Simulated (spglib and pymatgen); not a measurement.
Gd₃CuGeS₇: a form to analyse

The cell below is in an arbitrary setting: basis, origin, orientation and order of atoms are not standard.

```cif
data_Cu2Gd6Ge2S14
_chemical_formula_sum 'Cu2 Gd6 Ge2 S14'
_space_group_name_H-M_alt 'P 1'
_space_group_IT_number 1
_cell_length_a 5.83603
_cell_length_b 17.31426
_cell_length_c 11.57528
_cell_angle_alpha 138.409
_cell_angle_beta 59.723
_cell_angle_gamma 90.000
loop_
_space_group_symop_operation_xyz
  'x, y, z'
loop_
_atom_site_label
_atom_site_type_symbol
_atom_site_fract_x
_atom_site_fract_y
_atom_site_fract_z
_atom_site_occupancy
Cu1 Cu 0.98141 0.00712 0.93750 1
Cu2 Cu 0.48141 0.00712 0.93750 1
Gd1 Gd 0.60838 0.78024 0.35381 1
Gd2 Gd 0.94100 0.23400 0.52119 1
Gd3 Gd 0.53795 0.36393 0.42424 1
Gd4 Gd 0.92774 0.87719 0.03445 1
Gd5 Gd 0.62164 0.13705 0.84055 1
Gd6 Gd 0.01143 0.65031 0.45076 1
Ge1 Ge 0.60794 0.67378 0.93750 1
Ge2 Ge 0.10794 0.34045 0.93750 1
S1 S 0.91185 0.84605 0.52029 1
S2 S 0.08576 0.58818 0.61880 1
S3 S 0.42864 0.91205 0.00350 1
S4 S 0.94836 0.42606 0.25620 1
S5 S 0.14343 0.26326 0.28871 1
S6 S 0.06064 0.10219 0.87150 1
S7 S 0.82894 0.52630 0.87562 1
S8 S 0.38648 0.90688 0.31808 1
S9 S 0.34585 0.75098 0.58629 1
S10 S 0.64764 0.10736 0.55692 1
S11 S 0.57743 0.16819 0.35471 1
S12 S 0.20518 0.48794 0.99938 1
S13 S 0.73012 0.34045 0.93750 1
S14 S 0.23012 0.67378 0.93750 1
```

### Question
What is the symmetry of this crystal? Give space group, standard cell and sites.

### Answer
Hexagonal, point group 6, Pearson symbol hP24; the primitive cell holds 24 atoms. Sites, in one of the equivalent choices of origin:

Space group P6₃ (No. 173); a = b = 9.9964 Å, c = 5.8360 Å, α = β = 90.00°, γ = 120.00°

| atom | site | symmetry | x | y | z |
|---|---|---|---|---|---|
| Gd | 6c | 1 | 0.3568 | 0.1299 | 0.2491 |
| Cu | 2a | 3.. | 0.0000 | 0.0000 | 0.2058 |
| Ge | 2b | 3.. | 0.3333 | 0.6667 | 0.3323 |
| S | 6c | 1 | 0.1611 | 0.2561 | 0.2190 |
| S | 6c | 1 | 0.1002 | 0.5192 | 0.4914 |
| S | 2b | 3.. | 0.6667 | 0.3333 | 0.4545 |

The structure is the DFT-relaxed one (GGA, GGA+U or r2SCAN) of Materials Project entry mp-573114. Analysis: spglib and pymatgen, 0.01 Å.
